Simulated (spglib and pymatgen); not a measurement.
The cell below is in an arbitrary setting: basis, origin, orientation and order of atoms are not standard.

```xyz
12
Lattice="-5.7249 4.8615 -5.5848 0.4547 -0.7174 -3.7849 -1.0675 -8.3253 1.4497" Properties=species:S:1:pos:R:3 pbc="T T T"
Ca    -1.1479    -2.5478    -2.8167
Ca    -4.7715    -3.9210    -2.9918
Ca    -1.5830    -7.2383     0.0078
Ca    -3.6844    -1.0036    -5.4019
Co    -0.5732    -4.3704    -0.4145
Co    -2.6746     1.8643    -5.8242
Co    -2.1577    -5.4157    -2.3944
Co    -4.7138     1.5364    -4.0193
Si    -4.8785     2.2441    -6.1609
Si    -2.5099     1.1566    -3.6825
Si    -2.3224    -4.7081    -4.5361
Si    -5.6788    -0.9340    -7.6424
```

Task: What is the symmetry of this crystal? Give space group, standard cell and sites.

Result: Tetragonal, point group 4/mmm, Pearson symbol tP6; the primitive cell holds 6 atoms. Sites, in one of the equivalent choices of origin:

Space group P4/nmm, origin choice 1 (No. 129); a = b = 3.879 Å, c = 7.583 Å, α = β = γ = 90.00°

```
atom  site  symmetry       x       y       z
----  ----  --------  ------  ------  ------
Ca      2c       4mm  0.0000  0.5000  0.3138
Co      2a      -4m2  0.0000  0.0000  0.0000
Si      2c       4mm  0.5000  0.0000  0.1534
```

The structure is the DFT-relaxed one (GGA, GGA+U or r2SCAN) of Materials Project entry mp-1018658. By spglib and pymatgen, symprec 0.01 Å.
